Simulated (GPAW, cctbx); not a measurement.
## How far are the atoms of ScBe from free atoms?

Question: by how much does bonding change the X-ray structure factors of ScBe, and what does a routine refinement make of it?

The cell comes from substitution in a known structure type and wasn't matched to any measured phase. All numbers below are calculated.

### 1. Relax the structure

The density hangs on the geometry, so cell and atoms are relaxed first, with the symmetry held. The cutoff is set higher than for the density because stress converges slowly with plane waves.

Settings: GPAW 26.7.0, PBE, 570 eV, 6×4×4 k-points (along the axes of the calculation cell), Fermi–Dirac width 0.1 eV, BFGS to 0.03 eV/Å.

```text
cell
1.0
     0.000000000   -2.957000000    0.000000000
    -4.508000000    0.000000000    0.000000000
     0.000000000    0.000000000   -4.655000000
Sc Be
2 2
Direct
0.000000000 0.750000000 0.313500000
0.000000000 0.250000000 0.686500000
0.500000000 0.750000000 0.793600000
0.500000000 0.250000000 0.206400000
```

```console
$ OMP_NUM_THREADS=1 mpirun -n 4 gpaw python run.py > gpaw.log
```

```text
BFGS:    0      -16.542149        1.628870
BFGS:    1      -16.631687        1.421780
BFGS:    2      -16.887593        0.551639
BFGS:    3      -16.895702        0.520614
...
BFGS:   21      -17.002592        0.083551
BFGS:   22      -17.003830        0.043770
BFGS:   23      -17.004625        0.023874
cell  3.1405 4.5079 4.5019  90.00 90.00 90.00
volume 63.733 A^3, largest force 0.022 eV/A, largest stress 0.24 GPa
```

After 23 steps the volume has changed by +2.7 % and the energy by -0.462 eV; the largest stress left is 0.24 GPa. It took 2 min on 4 cores of Intel(R) Xeon(R) Platinum 8488C (Sapphire Rapids) (shared host), peak memory 0.91 GiB.

Relaxed structure: Pmma (no. 51), a = 4.5079 Å, b = 3.1405 Å, c = 4.5019 Å, α = 90.00°, β = 90.00°, γ = 90.00°.

| atom | mult. | x | y | z |
| --- | --- | --- | --- | --- |
| Sc1 | 2 | 1/4 | 0 | 0.7494 |
| Be1 | 2 | 1/4 | 1/2 | 0.2474 |

### 2. Density and charge transfer

X-rays see the whole electron density, so the PAW density is rebuilt with its core regions. Subtracting spherical free atoms from the same code cancels the cores and leaves the deformation density Δρ, the part due to bonding.

Settings: PBE, 450 eV, 7×5×5 k-points (along the axes of the calculation cell), Fermi–Dirac width 0.1 eV; primitive cell of 4 atoms.

```console
$ OMP_NUM_THREADS=1 mpirun -n 4 gpaw python run.py > gpaw.log
```

```text
|iter:   1|       0s |  -17.605873 | +0.43 |       |
|iter:   2|       0s |  -17.448585 | -0.57 | -1.15 |
|iter:   3|       1s |  -16.957458 | -0.15 | -1.18 |
...
|iter:  12|       4s |  -16.925111c| -6.62 | -5.76c|
|iter:  13|       5s |  -16.925110c| -7.01 | -6.20c|
|iter:  14|       5s |  -16.925111c| -7.52c| -6.68c|
```

```text
grid (32, 48, 48)  electrons 50.000  moved by bonding 0.479 e
deformation density beyond 0.5 A of the nuclei: max 0.036, min -0.051 e/A^3
atom        x       y       z   Voronoi charge  moment
Sc1    0.0000  0.7494  0.2500      0.199       0.00
Sc2    0.0000  0.2506  0.7500      0.199       0.00
Be3    0.5000  0.2474  0.2500     -0.199       0.00
Be4    0.5000  0.7526  0.7500     -0.199       0.00
mean inner potential of superposed free atoms 17.696 V
total magnetic moment 0.000 muB
```

Deformation density in a plane through the shortest contact of the Sc atom at the origin, in 0.01 e/Å³ (clipped at ±99); x from -1.6 to 4.3 Å, y from 2.4 down to -2.4 Å:

```text
  .   1  -2   0   0   1   .   .   0   0   0  -2   1   .   .   1
 -2  -4  -2   0   1   0   1   1   1   2   1  -2  -1   2  -3  -4
 -4  -4  -2   0   1   1   0   1   2   3   2   0  -1  -2  -4  -3
 -1  -2  -2  -2  -1   0   0   2   3   3   2   1   0   0  -1  -2
  1  -1  -3  -5  -2  -2  -2   1   2   2   1   0   0   1   1  -1
  1  -1  -3  -3   .   1  -3  -1   1   0   2   .   1   0   1  -1
  1  -1  -1   .   .   .   0  -1   1   0   .   .   .   0   1  -1
  1   0  -3   1   .  -4  -3  -1   1   0   1   .   1   0   1  -1
  2   1  -1  -2  -1  -5  -4  -1   1   1   0   0   1   2   2   1
  3   2   1   0  -1  -2  -2  -2  -1   0   0   1   2   3   3   2
  2   1   0   1   1   0  -2  -4  -4  -2  -1   0   2   3   2   1
  1   1   1   0   1   1  -2  -4  -3   2  -2  -2   1   1   1   1
  0   .   .   1   0   0  -2   1   .   .   1  -2   0   0   0   .
```

Atoms in or within 0.15 Å of the plane: Sc (0.0, 0.0), Be (2.7, 0.0) Å. Dots mark points within about 0.45 Å of a nucleus; large values next to them are atomic features.

Be gains most (-0.20 e) and Sc loses most (+0.20 e), as electronegativity suggests. Along the shortest contact from the Sc atom at the map's origin, Sc–Be at 2.74 Å, Δρ is 0.00 e/Å³ at the midpoint; the highest value on the line, +0.02, lies at the edge of the range, 0.5 Å from Be, and is an atomic rather than a bond feature: little piles up between the atoms. At the midpoints of other shortest contacts it is -0.02 (Sc–Sc, 3.14 Å) and +0.03 (Be–Be, 3.14 Å) e/Å³. Point values carry grid noise of about 0.01 e/Å³. The run needed 14 iterations, 10 s.

### 3. From the density to structure factors

The Fourier components of Δρ, added to those of the free atoms, give the static X-ray structure factors; the Mott–Bethe relation turns them into the Fourier components V of the potential that fast electrons feel.

```text
static structure factors of the conventional cell: F in electrons, V (Mott-Bethe) in volts
   h  k  l      d  |F| table  |F| free   |F| DFT   change   |V| free  |V| DFT  change %
   0  0  1  4.5019     0.041     0.040     0.033   -0.008     0.017    0.006        -
   1  0  1  3.1854    28.065    27.992    27.664   -0.328     4.385    4.624      5.5
   0  1  0  3.1405    27.967    27.891    27.552   -0.340     4.333    4.574      5.6
   0  1  1  2.5757     0.183     0.184     0.185    0.002     0.050    0.049     -1.8
   2  0  0  2.2540    32.904    32.860    32.733   -0.127     6.262    6.309      0.7
   0  0  2  2.2510    32.881    32.838    32.709   -0.128     6.252    6.299      0.7
   1  1  1  2.2364    32.788    32.745    32.630   -0.116     6.206    6.247      0.7
   2  0  1  2.0155     0.044     0.044     0.048    0.003     0.005    0.006        -
   1  0  2  2.0138     0.327     0.326     0.326   -0.001     0.073    0.073      0.3
   2  1  0  1.8311    22.715    22.700    22.858    0.158     2.725    2.687     -1.4
   0  1  2  1.8295    22.705    22.690    22.848    0.158     2.723    2.685     -1.4
   2  1  1  1.6962     0.150     0.150     0.150    0.001     0.029    0.028     -0.4
   1  1  2  1.6952     0.079     0.079     0.081    0.002     0.004    0.005        -
   2  0  2  1.5927    27.491    27.483    27.487    0.003     4.107    4.106     -0.0
```

The largest X-ray change is -0.34 e on 010, 1.2 % of |F|. For electrons V goes as (Z − F)/g², so a change of F counts against Z − F, which is small at low angle and wherever the atoms' terms cancel: |V| of 010 moves by +5.6 % (4.33 to 4.57 V) against -1.2 % in |F|. The last three rows change by 0.00 e or less, against 0.34 e at the top: the effect is concentrated at low angle. The tabulated Hartree–Fock atoms differ from the free DFT atoms by up to 0.08 e, so the choice of reference atom matters too.

### 4. What a spherical-atom refinement makes of it

Routine crystallography fits spherical atoms. To see the bias, intensities are simulated from tabulated atoms plus the DFT change ΔF, so that bonding alone can misfit (2018 reflections of the full sphere, merged to the counts below, to 0.5 Å, 1.5 % proportional noise plus counting noise, assumed isotropic U as listed, Δρ smeared by the mean U) and refined with cctbx over different ranges.

```csv
range,data,R1,GooF,U Sc1 (true 0.0107),U Be1 (true 0.016),largest shift (Å),"Δρ max, min (e/Å³)"
all data,320,0.0047,0.97,0.0107,0.0163,0.0008,"0.13, -0.13"
"low resolution, d > 0.84",80,0.0045,1.10,0.0107,0.0164,0.0024,"0.09, -0.08"
"high order, d < 0.75",215,0.0050,0.93,0.0107,0.0163,0.0002,"0.10, -0.10"
"occupancies free, d > 0.7",127,0.0043,1.03,0.0107,0.0170,0.0018,"0.10, -0.09"
```

With all data GooF is 0.97, so at this noise the bonding hardly shows; the top residual peak, near noise level, lies 1.60 Å from Be and 1.60 Å from Be, between them. No U is off by more than 3 s.u. at low resolution. With Sc1 held at 1 and the scale free, the other occupancies refine to Be1 1.014(0.009), within three s.u. of full.

### 5. Answer

Bonding moves 0.48 e in the primitive cell of ScBe and changes the structure factors of the conventional cell in the table above by at most 0.34 e (010, 1.2 %). The shortest bond, Sc–Be, has Δρ = 0.00 e/Å³ at its midpoint. With all data GooF is 0.97, so at this noise the bonding hardly shows. Limits: static density, frozen cores, no spin–orbit coupling.

[Outputs are excerpts: Python notices, other lines and further rows are left out; steps that failed or that the build refused (PBEsol, TPSS) are not shown.]

[Logs are printed without paths, hosts, clocks, repeated set-up lines and the standing remarks that a program may print on its own settings, such as how far it seeks lower states.]
